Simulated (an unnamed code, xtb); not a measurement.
One start, two levels: Ga(Me)3(NH3) (intended: bonds 3 C–Ga, 9 C–H, 1 Ga–N, 3 H–N), torsions set: C2-Ga1-C6-H7 = 60 deg, C2-Ga1-C10-H11 = 60 deg.

```xyz
17

Ga    -0.0526    -0.0303     0.3812
C     -2.0631     0.3045     0.4922
H     -2.4479     0.8558    -0.3726
H     -2.3143     0.8975     1.3776
H     -2.6327    -0.6271     0.5631
C      1.2048     1.4922     0.8892
H      1.0598     1.8189     1.9237
H      1.0809     2.3691     0.2458
H      2.2519     1.1870     0.8030
C      0.6167    -1.9523     0.5257
H      0.2036    -2.5769    -0.2714
H      0.3364    -2.4244     1.4719
H      1.7058    -2.0156     0.4359
N      0.2226     0.1565    -1.8535
H      1.1962    -0.0250    -2.0811
H     -0.0144     1.0879    -2.1825
H     -0.3535    -0.5180    -2.3481
```
Charge 0, spin multiplicity 1.

With GFN2-xTB (xtb) the first stationary point (minimum) lies 0.63 kcal/mol below the start; the intended bonds are there; point group C3v.

Problem. What does PBE0/def2-TZVP, restricted as run in the unnamed code give from the same start?

Solution. The same connectivity: the first stationary point (minimum) lies 1.91 kcal/mol below the start; the intended bonds are there; point group C3v.
Bonds (Å): Ga1–C2 1.998, Ga1–C6 1.998, Ga1–C10 1.998, Ga1–N14 2.192, C2–H3 1.094, C2–H4 1.094, C2–H5 1.094, C6–H7 1.094, C6–H8 1.094, C6–H9 1.094, C10–H11 1.094, C10–H12 1.094, C10–H13 1.094, N14–H15 1.014 (the first ones only); angles (°): C2–Ga1–C6 117.8, C2–Ga1–C10 117.8, C2–Ga1–N14 98.6, C6–Ga1–C10 117.8, C6–Ga1–N14 98.6, C10–Ga1–N14 98.6, Ga1–C2–H3 112.3, Ga1–C2–H4 110.2, Ga1–C2–H5 112.3, H3–C2–H4 106.8, H3–C2–H5 108.0, H4–C2–H5 106.8, Ga1–C6–H7 110.2, Ga1–C6–H8 112.3 (the first ones only).  Bonds are judged by distance (1.2 times the sum of covalent radii, 1.32 for bridging hydrogen, 1.5 where pieces are held stiffly; atoms across a flat four-ring of two O, N, S or halogen bridges, and doubly bridged s-block atoms, are not joined).
